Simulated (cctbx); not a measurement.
## What resolution and counting buy: BaRh2Pb2

Space group P2_1/c (no. 14), a = 8.8790 Å, b = 7.4030 Å, c = 8.3700 Å, α = 90.00°, β = 91.03°, γ = 90.00°.

```csv
atom,mult.,x,y,z,Ueq (Å²)
Pb1,4,0.4282,0.1492,0.1882,0.0058
Pb2,4,0.9246,0.9209,0.1276,0.0092
Ba1,4,0.2303,0.8955,0.4930,0.0061
Rh1,4,0.1407,0.3222,0.6643,0.0054
Rh2,4,0.6211,0.6106,0.6146,0.0050
```

The model was made for the exercise: a known structure type with other elements put in, its volume estimated, not relaxed; displacement parameters are assumed.

Five simulated data sets (cctbx; Ag Kα, λ = 0.56087 Å; 4 % proportional error) differ in resolution or exposure (noise floor 8 counts in the first three, 8 in the last two). Each is refined with the right model, isotropic at 1.1 Å and anisotropic otherwise. How do the figures of merit and the uncertainties move?

```
d min (Å)  top counts  ⟨I/σ⟩ (unmerged, absences included)  unique  param. (scale apart)   Rint      R1  GooF  largest s.u. xyz (fractional)  s.u. U of Rh1 (Å²)  largest error (Å)
      1.1       70000                                 17.7     391                    20  0.023  0.0211  1.68                        0.00019              0.0005             0.0038
     0.84       70000                                 17.0     887                    45  0.028  0.0147  0.96                        0.00006              0.0002             0.0011
      0.6       70000                                 15.4    2465                    45  0.028  0.0159  0.95                        0.00003              0.0001             0.0005
     0.75         300                                  1.3    1250                    45  0.306  0.1105  0.96                        0.00108              0.0032             0.0179
     0.75        3000                                  6.1    1250                    45  0.062  0.0363  0.96                        0.00021              0.0007             0.0034
```

GooF reaches 1.68 where the model lacks something that the data hold (anisotropy at the isotropic level, for one). The s.u. of U for Rh1 goes 0.0005, 0.0002, 0.0001 Å² with resolution and 0.0032, 0.0007 Å² with exposure.

The 1.1 Å row also differs in its displacement model, so it isn't a clean test of resolution.

Hardware for the 0.6 Å refinement: 0.47 s on 1 thread of Arm Neoverse V2 (shared host), peak memory 0.09 GiB.

[Logs are printed without paths, hosts, clocks, repeated set-up lines and the standing remarks that a program may print on its own settings, such as how far it seeks lower states.]
